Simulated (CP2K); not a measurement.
Two runs for the C K edge of gamma-butyrolactone. Run A: CP2K XAS_TDP, all-electron GAPW, PBEh(45%), aug-cc-pVDZ, TDA, no relativity. Run B differs in one setting.

First lines with a strength over 0.0015. A:

| atom | energy (eV) | states | strength, one atom |
| --- | --- | --- | --- |
| C2 (bonded to C and 2 O) | 283.47 | 1 | 0.0756 |
|  | 287.83 | 1 | 0.0015 |
|  | 288.60 | 1 | 0.0016 |
|  | 288.88 | 1 | 0.0030 |
|  | 289.65 | 1 | 0.0017 |
| C3 (bonded to 2 C and 2 H) | 283.85 | 1 | 0.0037 |
|  | 284.37 | 1 | 0.0078 |
|  | 285.16 | 1 | 0.0150 |
|  | 285.43 | 1 | 0.0040 |
|  | 286.27 | 1 | 0.0081 |
| C4 (bonded to 2 C and 2 H) | 284.14 | 1 | 0.0101 |
|  | 284.52 | 1 | 0.0169 |
|  | 285.07 | 1 | 0.0107 |
|  | 285.23 | 1 | 0.0016 |
|  | 286.34 | 1 | 0.0058 |
| C5 (bonded to C, O and 2 H) | 285.14 | 1 | 0.0424 |
|  | 285.65 | 1 | 0.0130 |
|  | 285.96 | 1 | 0.0182 |
|  | 286.21 | 1 | 0.0071 |
|  | 287.27 | 1 | 0.0069 |

B:

| atom | energy (eV) | states | strength, one atom |
| --- | --- | --- | --- |
| C2 (bonded to C and 2 O) | 290.06 | 1 | 0.0739 |
|  | 294.42 | 1 | 0.0015 |
|  | 295.19 | 1 | 0.0016 |
|  | 295.47 | 1 | 0.0029 |
|  | 296.24 | 1 | 0.0016 |
| C3 (bonded to 2 C and 2 H) | 289.97 | 1 | 0.0036 |
|  | 290.49 | 1 | 0.0076 |
|  | 291.28 | 1 | 0.0147 |
|  | 291.55 | 1 | 0.0039 |
|  | 292.39 | 1 | 0.0079 |
| C4 (bonded to 2 C and 2 H) | 290.25 | 1 | 0.0099 |
|  | 290.63 | 1 | 0.0166 |
|  | 291.18 | 1 | 0.0105 |
|  | 291.34 | 1 | 0.0015 |
|  | 292.45 | 1 | 0.0056 |
| C5 (bonded to C, O and 2 H) | 291.41 | 1 | 0.0414 |
|  | 291.91 | 1 | 0.0127 |
|  | 292.23 | 1 | 0.0178 |
|  | 292.48 | 1 | 0.0069 |
|  | 293.54 | 1 | 0.0067 |

Q: Which was it: the functional, scalar relativity switched on, GW2X switched on, the basis?

GW2X switched on. GW2X shifts an atom's lines together and keeps their spacings. Against PBEh(45%) in aug-cc-pVDZ, the leading lines move by +6.59 eV (C2, to 290.06), +6.12 eV (C3, to 290.49), +6.11 eV (C4, to 290.25) and +6.27 eV (C5, to 291.41).

Wall times in the study that this comes from, which may hold more runs than are used here (CP2K, core-level spectrum, PBEh(45%), all-electron, C4H6O2, 12 atoms, basis aug-cc-pVDZ): 2 runs, 40 to 92 s each, on 2 threads of Arm Neoverse V1, shared host.

[Hosts, paths, dates, database ids (printed as entryN), source tags and the programs' standing remarks are cut or masked in the printed files.]
